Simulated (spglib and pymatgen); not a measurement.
```
Y5Sn3
1.0
    8.95534     0.00000     0.00000
   -4.47767     7.75555     0.00000
    0.00000     0.00000     6.59870
Y Sn
10 6
Cartesian
  3.40384   5.89562   1.64968
  1.07383   1.85994   4.94902
 -3.40384   5.89562   4.94902
 -1.07383   1.85994   1.64968
  2.14767   0.00000   1.64968
  6.80767   0.00000   4.94902
  0.00000   5.17037   3.29935
  4.47767   2.58518   3.29935
  4.47767   2.58518   0.00000
  0.00000   5.17037   0.00000
  2.71190   4.69715   4.94902
  1.76577   3.05840   1.64968
 -2.71190   4.69715   1.64968
 -1.76577   3.05840   4.94902
  3.53154   0.00000   4.94902
  5.42380   0.00000   1.64968
```

Task: Give the reciprocal lattice vectors (with 2π) and the volume of the Brillouin zone.

Result: rows in 1/Å:
```
0.7016  0.4051  0.0000
0.0000  0.8102  0.0000
0.0000  0.0000  0.9522
```

Zone volume 0.5412 Å⁻³.

Task: How many irreducible k-points remain of a Γ-centred 6×6×8 mesh, with time reversal?

Result: 35 of 288.

Structure: Materials Project mp-567412, relaxed with DFT. Analysis: spglib and pymatgen, 0.01 Å.
